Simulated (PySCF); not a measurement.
Gas-phase reaction: Ga2F6 + 4 H2 = 2 GaH + 6 HF

Computed with PySCF and rigid-rotor harmonic-oscillator thermochemistry at 1 bar. † marks an energy on the PBE0/def2-TZVP geometry and frequencies; other levels use their own. 6-31G* has spherical d functions here. All species are closed-shell singlets. B3LYP is the form with VWN-RPA correlation. Ga: all electrons, no relativistic terms. Ga2F6, GaH: computed as isolated molecules; such fragments, hydroxides, amides, oligomers or adducts are transient or little studied in the gas. The harmonic model lacks anharmonicity and excited electronic states, which grow with temperature; levels with a mode under 35 cm⁻¹ are left out. Soft modes under 120 cm⁻¹ make the harmonic entropy rough for Ga2F6.

```csv
level,"ΔE electronic, kJ","ΔH°(298 K), kJ","ΔS°(298 K), J/K","ΔG°(1600 K), kJ"
B3LYP/6-31G*,977,997,495,266
BLYP/def2-TZVP†,685,714,491,-10
PBE/def2-SVP,863,888,487,172
PBE0/def2-QZVP†,684,713,491,-12
PBE0/def2-SVP†,820,849,491,125
PBE0/def2-TZVP,717,745,491,21
LDA/def2-TZVP†,789,818,491,93
ωB97M-V/def2-TZVP†,752,781,491,57
ωB97X-V/def2-TZVP†,802,831,491,106
```
ΔH° is lowest at PBE0/def2-QZVP† and highest at B3LYP/6-31G*. No reference value is set beside these.
